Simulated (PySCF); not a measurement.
Gas-phase reaction: SiCl3NH2 + SiH2ClNH2 → H2 + 2 SiH2Cl2 + N2

Method: PySCF energies (xtb for GFN2) plus ideal-gas RRHO corrections (1 bar). † marks an energy on the PBE0/def2-TZVP geometry and frequencies; other levels use their own. CCSD(T) freezes the core. 6-31G* has spherical d functions here. All species are closed-shell singlets. B3LYP is the form with VWN-RPA correlation. SiCl3NH2, SiH2ClNH2: computed as isolated molecules; such fragments, hydroxides, amides, oligomers or adducts are transient or little studied in the gas. CCSD(T) isn't extrapolated to the basis-set limit.

```tsv
level	ΔH°(298 K), kJ
B3LYP/6-31G*	[?]
BLYP/def2-TZVP†	[?]
CCSD(T)/def2-TZVPP†	192
GFN2-xTB	[?]
PBE/def2-TZVP†	[?]
r2SCAN/def2-TZVP†	229
LDA/def2-TZVP†	323
ωB97X-V/def2-TZVP†	212
```

Q: Complete the blanks.

A: 
- B3LYP/6-31G*, ΔH°(298 K), kJ: 164
- BLYP/def2-TZVP†, ΔH°(298 K), kJ: 153
- GFN2-xTB, ΔH°(298 K), kJ: 302
- PBE/def2-TZVP†, ΔH°(298 K), kJ: 209
